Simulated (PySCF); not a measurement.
Zr(OH)4, SMILES [OH][Zr]([OH])([OH])[OH] (H₄O₄Zr), singlet, PBE0/def2-SVP optimised geometry.

```
9

Zr    -0.96    -1.36     0.00
O      0.97    -1.36     0.00
H      1.92    -1.35     0.00
O     -1.60     0.46     0.00
H     -1.92     1.36    -0.01
O     -1.61    -2.27    -1.57
H     -1.93    -2.72    -2.35
O     -1.60    -2.27     1.57
H     -1.91    -2.72     2.36
```

Density from PySCF 2.14.0 with PBE0/def2-TZVP, def2 effective core potentials past Kr at that geometry. The core electrons that the potentials of Zr replace are not part of the density.

Minimum of the electron density along straight lines between bonded atoms, close to the bond critical point (lines longer than 1.1 times the sum of covalent radii, or with two minima, are not listed):

```tsv
bond	length / Å	ρ at the minimum / e bohr⁻³	∇²ρ there / e bohr⁻⁵	position (fraction from the first atom)
O2–H3	0.954	0.359	-2.50	0.81
O4–H5	0.954	0.359	-2.50	0.81
O6–H7	0.954	0.359	-2.50	0.81
O8–H9	0.954	0.359	-2.50	0.81
```
